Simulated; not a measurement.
## Parameter sweep on HgF2 (P1, 12 atoms in the cell)

```
HgF2
1.0
    4.77875     0.00000     0.00000
    0.00000     4.77875     0.00000
    0.00000     0.00000     4.77875
Hg F
4 8
Cartesian
  0.14716   0.08402  -0.01636
  2.39034   2.43968   0.13904
 -0.02317   2.26831   2.37581
  2.38724   0.04106   2.32997
  1.77797   1.96077   1.89065
  4.24727   0.46954   3.00143
  3.08150   4.25541   0.51412
  0.37559   2.90362   4.15004
  2.86660   2.91281   2.93254
  0.60326   4.27948   1.81571
  1.86099   0.47849   4.26411
  4.17900   1.80056   0.49670
```

Base run A: PBE, self-consistent single point.

Its settings: kpoints.mp_grid.grid = 4 4 4; hamiltonian.xc = pbe; hamiltonian.pseudopotentials = {kind: paw} (the program's default PAW files); scf.occupations.method = gaussian; scf.occupations.width = 0.136 eV.

The starting cell was generated: these elements placed on a structure prototype, without a prior relaxation; it need not be a known phase or ordering of this composition. Its atoms were displaced at random. In the base run, with a pressure of about 159 GPa the cell is away from its equilibrium volume at this level. In the base run, forces exceed 1 eV/Å. The program's pressure includes its estimate of the finite-basis (Pulay) stress. A gap is left out here, as mesh or smearing make it unsure.

ΔF is the free energy per atom less that of run A. 

```
run      scf.mixing.algorithm, scf.mixing.beta  ΔF (meV/atom)  pressure (GPa)  largest force (eV/Å)  iterations
---  -----------------------------------------  -------------  --------------  --------------------  ----------
A    default (the program chose MSR1), default           0.00          159.17                 6.048           8
B                                broyden, 0.02           0.00          159.17                 6.048          13
C                                broyden, 0.05           0.00          159.17                 6.048          13
D                                 broyden, 0.1           0.00          159.17                 6.048          11
E                                 broyden, 0.2           0.00          159.17                 6.048          10
F                                 broyden, 0.3           0.00          159.17                 6.048           9
G                                 broyden, 0.5           0.00          159.17                 6.048           8
H                                 broyden, 0.7           0.00          159.17                 6.048           8
I                                 broyden, 0.9           0.00          159.17                 6.048           8
J                                   broyden, 1           0.00          159.17                 6.048           8
```

Runs B, C, D, E, F, G, H, I, J reached the same state as A (within 1 meV/atom). The fewest iterations to that state were 8 (A, G, H, I, J); the most were 13.

Keys are those of the program.
